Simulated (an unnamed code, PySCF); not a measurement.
Torsion Cl1–Te2–Se3–H4 in ClHSeTe (SMILES Cl[Te][SeH]); at each angle all else is relaxed with GFN2-xTB, and the levels are single points there.
Geometry at 270° (charge 0, multiplicity 1):
```xyz
4

Cl     2.0755    -0.7935     0.1193
Te     0.8636     1.1651    -0.3299
Se    -1.3675     0.4568     0.4443
H     -1.8968    -0.1033    -0.7884
```

On the grid 0° to 330°, 0° is the highest and 270° the lowest point at MP2/CBS(def2-TZVPP, def2-QZVPP) + ΔCCSD(T)/def2-TZVPP.

Rows in 3-21G carry no dispersion term and start afresh at each structure; the Pople sets are all-electron and without relativity.

Codes used: the unnamed code with Gaussian orbitals; PySCF for 3-21G rows, the dispersion terms. Each number belongs to the level named beside it. In def2 rows elements past Kr take small-core potentials, without spin–orbit coupling.

### Question
What is the computed energy at 0° less that at 270° (HF/3-21G)?

### Answer
29 kJ/mol

### Question
Give the energy at 0° less that at 270° at the level HF/def2-SVP.

### Answer
35 kJ/mol

### Question
Estimate the energy at 0° less that at 270° that BLYP-D4/def2-TZVPP returns for this input.

### Answer
43 kJ/mol
